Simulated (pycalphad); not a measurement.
# Freezing of Mg-Al-Cu alloys with rising Al

Source of the numbers: pycalphad with the COST 507 light-alloy database (1999); pressure 1 atm. The database dates from 1999; later assessments differ in places, in temperatures and in the compounds included. Phase fractions are per mole of atoms.

Scheil-Gulliver runs (no diffusion in the solid, steps of 2 K) beside full equilibrium.

```tsv
alloy	liquidus (°C)	Scheil, half solid (°C)	Scheil, 80 % solid (°C)	Scheil, invariant end (°C)	liquid left at that end	equilibrium solidus (°C)
Mg-6.141Al-7.033Cu (wt.%)	597	557	507	425	0.03	500
Mg-9.183Al-7.011Cu (wt.%)	[?]	[?]	[?]	425	[?]	[?]
Mg-18.2Al-6.948Cu (wt.%)	531	454	at the invariant end	425	0.27	425
Mg-24.12Al-6.906Cu (wt.%)	488	426	at the invariant end	425	0.49	425
```

Fill in the missing entries.


- Mg-9.183Al-7.011Cu (wt.%), liquidus (°C): 582
- Mg-9.183Al-7.011Cu (wt.%), Scheil, half solid (°C): 530
- Mg-9.183Al-7.011Cu (wt.%), Scheil, 80 % solid (°C): 477
- Mg-9.183Al-7.011Cu (wt.%), liquid left at that end: 0.07
- Mg-9.183Al-7.011Cu (wt.%), equilibrium solidus (°C): 473
